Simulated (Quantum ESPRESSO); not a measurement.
```yaml
crystal:
  lattice:
    - [8.64324, 0.00000, 0.00000]
    - [-4.32162, 7.48527, 0.00000]
    - [0.00000, 0.00000, 7.35567]
  atoms:
    - { symbol: Ba, position: [0.33333, 0.66667, 0.50000] }
    - { symbol: Ba, position: [0.66667, 0.33333, 0.50000] }
    - { symbol: Sr, position: [0.00000, 0.00000, 0.00000] }
    - { symbol: I, position: [0.00000, 0.67198, 0.75906] }
    - { symbol: I, position: [0.00000, 0.32802, 0.24094] }
    - { symbol: I, position: [0.32802, 0.32802, 0.75906] }
    - { symbol: I, position: [0.67198, 0.67198, 0.24094] }
    - { symbol: I, position: [0.67198, 0.00000, 0.75906] }
    - { symbol: I, position: [0.32802, 0.00000, 0.24094] }
```
Geometry: a computed entry of the Materials Project; it was not checked against measured cells. It is Ba2SrI6 in P-31m; whether this form has been observed was not checked. Stability against distortions was not tested.

A lattice sum over point charges, one formal value an element (Ba +2, Sr +2, I -1), with no Sternheimer factor, costs far less than a self-consistent run. Taken along the main axis of each site's self-consistent tensor, it gives:

| site | V along that axis, point charges (a.u.) |
|---|---|
| Ba (atoms 1, 2) | -0.003 |
| Sr (atom 3) | 0.004 |

Question: How do the values of a PBE PAW density (pw.x of a modified build of Quantum ESPRESSO, JTH datasets) with the all-electron reconstruction of Petrilli and co-workers compare?

Answer: 
| site | Vzz, PAW (a.u.) | PAW over point charges |
|---|---|---|
| Ba | 0.122 | -35 |
| Sr | 0.097 | 22 |
Along that axis the sign differs on Ba.  Cores are frozen. Ba, Sr, I had no test against all-electron runs. Spin–orbit coupling is left out, a limit on Ba, I. Where η passes 0.9 the sign of Vzz means little.
